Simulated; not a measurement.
holmium atom (Ho), quartet (core potentials on Ho); B3LYP/def2-SV(P) run with an electronic-structure code.

The program was given this input:
Input for the program:
```yaml
crystal:
  periodic: [false, false, false]
  atoms:
    - {symbol: Ho, position_ang: [0.00000000, 0.00000000, 0.00000000]}
basis:
  gaussian:
    orbitals: def2-SV_P_.json
    final_grid: {core_spheres: 4, valence_spheres: 8, degree: 17}
hamiltonian:
  xc: b3lyp
magnetization: {spin_polarized: true, initial_magnetization: 3}
```
The basis file holds def2-SV(P) in the JSON format of the Basis Set Exchange.

What the program printed (banner, timings and long lists left out):

```
Functional definition: B3LYP
basis functions trapped inside cores are left out: 1
456 factors; integrals over basis functions are off by at most 2.0e-4 eV
mean field evaluation 1: about -25802.4457 eV, gradient 1.7e1 eV
mean field evaluation 2: about -25791.9211 eV, gradient 9.0e1 eV
mean field evaluation 4: about -25803.5122 eV, gradient 1.2e1 eV
mean field evaluation 8: about -25805.6903 eV, gradient 4.7e0 eV
mean field evaluation 16: about -25805.8629 eV, gradient 2.0e-1 eV
mean field evaluation 32: about -25805.8714 eV, gradient 4.5e-5 eV
mean field -25805.87137286 eV, -948.3482811048 hartree, gradient 3.3e-5 eV, S^2 3.752253; 5 other end points of the search recorded, 0 dependent functions left out
reference -25805.87151351 eV, -948.3482862735 hartree; 21, 18 occupied and 47, 50 virtual orbitals, 456 factors
Total energy: -25805.87151351 eV, -948.3482862735 hartree
```
